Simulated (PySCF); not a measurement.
Gas-phase reaction: 2 PH2 + 2 SiH2(NH2)2 → H3SiPH2 + PH3 + Si(NH2)4

Energies from PySCF (xtb for GFN2), thermal terms from the rigid-rotor harmonic-oscillator model, ideal gas at 1 bar. † marks an energy on the PBE0/def2-TZVP geometry and frequencies; other levels use their own. 6-31G* has spherical d functions here. Open shells (unrestricted): PH2 (multiplicity 2); the rest are closed-shell singlets. GFN2 has no spin-polarisation term. B3LYP is the form with VWN-RPA correlation. No R ln 2 is added for the mirror-image form of SiH2(NH2)2. PH2, SiH2(NH2)2, Si(NH2)4: computed as isolated molecules; such fragments, hydroxides, amides, oligomers or adducts are transient or little studied in the gas. The harmonic model lacks anharmonicity and excited electronic states, which grow with temperature; levels with a mode under 35 cm⁻¹ are left out. Internal rotation in SiH2(NH2)2, H3SiPH2, Si(NH2)4 is treated as a harmonic vibration of one conformer, which makes the entropy rough.

ΔH° and ΔS° at 298 K: B3LYP/6-31G* -266 kJ, -177 J/K; B3LYP/def2-TZVP† -266 kJ, -179 J/K; BLYP/def2-TZVP† -259 kJ, -179 J/K; GFN2-xTB -223 kJ, -157 J/K; HF/6-31G* -176 kJ, -181 J/K.

Problem. With the heat capacities included, give log10 K (1 bar) at 500, 1000, 1200, 1800, 2500 K from B3LYP/6-31G*, B3LYP/def2-TZVP†, BLYP/def2-TZVP†, GFN2-xTB, HF/6-31G*.

Solution. 
```
T (K)  B3LYP/6-31G*  B3LYP/def2-TZVP†  BLYP/def2-TZVP†  GFN2-xTB  HF/6-31G*
-----  ------------  ----------------  ---------------  --------  ---------
500            18.6              18.5             17.8      15.1        8.9
1000            4.8               4.7              4.4       3.6       -0.2
1200            2.6               2.5              2.2       1.8       -1.6
1800           -1.1              -1.2             -1.4      -1.3       -4.0
2500           -3.1              -3.1             -3.3      -2.9       -5.3
```
